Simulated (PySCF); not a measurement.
Vertical excitations of a molecule C₄H₄OSi from TDA-B3LYP/def2-SVPD (PySCF), as energy in eV (oscillator strength): 5.52 (0.002), 5.76 (0.002), 5.81 (0.005), 6.01 (0.003), 6.06 (0.006), 6.20 (0.001), 6.91 (0.127), 7.01 (0.036), 7.05 (0.002), 7.10 (0.012). Lowest triplet (TDA): 4.71 eV. Coordinates come from a TPSSh-D3(BJ)/def2-SVP optimisation. The values are those of a single conformer.

Q: Identify the compound among the candidates.
A) C#C[SiH](O)C#C
B) C#CC1=C[SiH2]O1
C) C#CC1=CO[SiH2]1
D) C#C[Si@@H]1C=CO1

A: A, C#C[SiH](O)C#C
